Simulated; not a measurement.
Input and output of a relaxation of the atoms for Rb3FeF6 (P1, 10 atoms in the cell).

Level of theory: LDA (PW92), default PAW files made with PBE (plane waves).

The change in words: atoms moved at random; relax: default → atoms; relax.f_tol: default → 0.1 eV/Å. Reference geometry:
```yaml
crystal:
  lattice:
    - [0.00000, 4.63057, 4.63057]
    - [4.63057, 0.00000, 4.63057]
    - [4.63057, 4.63057, 0.00000]
  atoms:
    - { symbol: Rb, position: [0.25000, 0.25000, 0.25000] }
    - { symbol: Rb, position: [0.75000, 0.75000, 0.75000] }
    - { symbol: Rb, position: [0.50000, 0.50000, 0.50000] }
    - { symbol: Fe, position: [0.00000, 0.00000, 0.00000], spin: 4.0 }
    - { symbol: F, position: [0.78654, 0.21346, 0.21346] }
    - { symbol: F, position: [0.21346, 0.78654, 0.78654] }
    - { symbol: F, position: [0.21346, 0.78654, 0.21346] }
    - { symbol: F, position: [0.78654, 0.21346, 0.78654] }
    - { symbol: F, position: [0.21346, 0.21346, 0.78654] }
    - { symbol: F, position: [0.78654, 0.78654, 0.21346] }
```
(The spins are starting values, not results.)

Reference input (self-consistent single point, DFT, LDA (PW92), plane waves, default PAW files made with PBE): basis.ecutwfc = 420 eV; kpoints.mp_grid.grid = 3 3 3; hamiltonian.xc = lda; hamiltonian.pseudopotentials = {kind: paw} (the program's default PAW files); magnetization.spin_polarized = true; scf.occupations.method = gaussian; scf.occupations.width = 0.01 eV. This run's input differs from it in these lines:

Input for the program:
```diff
@@ -6,12 +6,12 @@
   atoms:
-    - { symbol: Rb, position: [0.25000000, 0.25000000, 0.25000000] }
-    - { symbol: Rb, position: [0.75000000, 0.75000000, 0.75000000] }
-    - { symbol: Rb, position: [0.50000000, 0.50000000, 0.50000000] }
-    - { symbol: Fe, position: [0.00000000, 0.00000000, 0.00000000], spin: 4.0 }
-    - { symbol: F, position: [0.78654000, 0.21346000, 0.21346000] }
-    - { symbol: F, position: [0.21346000, 0.78654000, 0.78654000] }
-    - { symbol: F, position: [0.21346000, 0.78654000, 0.21346000] }
-    - { symbol: F, position: [0.78654000, 0.21346000, 0.78654000] }
-    - { symbol: F, position: [0.21346000, 0.21346000, 0.78654000] }
-    - { symbol: F, position: [0.78654000, 0.78654000, 0.21346000] }
+    - { symbol: Rb, position: [0.25089800, 0.25903300, 0.24530100] }
+    - { symbol: Rb, position: [0.75431900, 0.74697100, 0.75211600] }
+    - { symbol: Rb, position: [0.50570500, 0.49615400, 0.49798300] }
+    - { symbol: Fe, position: [-0.00544600, -0.00528000, 0.00556400], spin: 4.0 }
+    - { symbol: F, position: [0.78540700, 0.21200900, 0.21704400] }
+    - { symbol: F, position: [0.21397900, 0.78429800, 0.78555000] }
+    - { symbol: F, position: [0.21275500, 0.78421700, 0.21440600] }
+    - { symbol: F, position: [0.78617700, 0.21491400, 0.78658100] }
+    - { symbol: F, position: [0.21605000, 0.21534300, 0.78289700] }
+    - { symbol: F, position: [0.78015500, 0.79234000, 0.21255900] }
 basis:
@@ -27,2 +27,4 @@
   occupations: { method: gaussian, width: 0.01 eV }
+relax:
+  f_tol: 0.1
 output:
```

Output (repeated stretches shortened):

```
   [... SCF lines of the steps left out ...]
relax step   1: F+E_penalty+E_count = -18703.00314224 eV  Δ(F+E_penalty+E_count) = +0.000e0 eV  max|allowed force component| = 8.678e-1 eV/Å  Δτ_max = 0.0000 Å  (11 SCF iters, dr2 threshold 1.00e-4 eV, accepted)
relax step   2: F+E_penalty+E_count = -18703.09719569 eV  Δ(F+E_penalty+E_count) = -9.405e-2 eV  max|allowed force component| = 5.441e-1 eV/Å  Δτ_max = 0.0413 Å  (6 SCF iters, dr2 threshold 4.71e-5 eV, accepted)
   [... lines left out ...]
relax step   8: F+E_penalty+E_count = -18703.24952538 eV  Δ(F+E_penalty+E_count) = +1.340e-3 eV  max|allowed force component| = 1.453e-1 eV/Å  Δτ_max = 0.1930 Å  (10 SCF iters, rejected (line search))
relax step   9: F+E_penalty+E_count = -18703.26399674 eV  Δ(F+E_penalty+E_count) = -1.313e-2 eV  max|allowed force component| = 4.148e-2 eV/Å  Δτ_max = 0.0922 Å  (10 SCF iters, accepted)
relax step  10: F+E_penalty+E_count = -18703.26862650 eV  Δ(F+E_penalty+E_count) = -4.630e-3 eV  max|allowed force component| = 7.874e-2 eV/Å  Δτ_max = 0.0969 Å  (9 SCF iters, accepted)
the relaxation's final electronic state is not compared with the one that a single-point calculation of its input finds at the relaxed geometry …
Magnetization: 5.0000 μB (45.0000 up, 40.0000 down)
Absolute magnetization: 5.0310 μB (∫|ρ↑−ρ↓|, with the PAW one-centre terms)
Spin contamination: 0.0029 ħ² per cell (⟨S²⟩ above its minimum at these occupations)
Per-site moments (μB) at R_I (Å): [(0.0014507832887961378, 1.143273066706406), (0.0015793542842202277, 1.1637970186368476), (0.006069710325602614, 1.1170500313322929), (3.866412798123851, 0.7983846162795596), (0.12222322731837285, [...]
Free energy (F): -18703.268627 eV
Internal energy: -18703.268627 eV  (E = F + TS)
E sigma→0 (E₀):  -18703.268627 eV
Fermi energy:    3.597182 eV
   [... lines left out ...]
    - { symbol: F, position: [0.16285842269118522, 0.7309562734376213, 0.2322226989316456] }
    - { symbol: F, position: [0.8380300689784757, 0.2843539060688103, 0.7490966551405224] }
    - { symbol: F, position: [0.28593678450422627, 0.12006185923406104, 0.8010580320838059] }
    - { symbol: F, position: [0.7217485811618927, 0.8750987803383534, 0.15786584106520318] }
```

The run converged. 

Summary of the result:
* **Free energy E − TS (on the zero of these files)**: -18703.2686 eV
* **Top of the valence band (on the code's own zero)**: 2.89 eV
* **Gap on the k-point mesh**: 1.41 eV
* **Pressure**: -4.05 GPa
* **Largest force (vector length)**: 0.087 eV/Å
* **Size of the cell's spin moment**: 5.00 μB
* **Relaxation steps**: 10

The starting cell comes from a database of computed structures (which also holds hypothetical and non-ambient phases and stackings), without a prior relaxation at this level. Its lattice was rescaled by a random factor within 2.5 % of one. For this run, on top of that: atoms moved at random. With one magnetic atom in the cell only a parallel order is possible. The program's pressure includes its estimate of the finite-basis (Pulay) stress. Without the estimate this run gives -4.57 GPa.

Cost on one core of a shared machine: roughly 5 min.
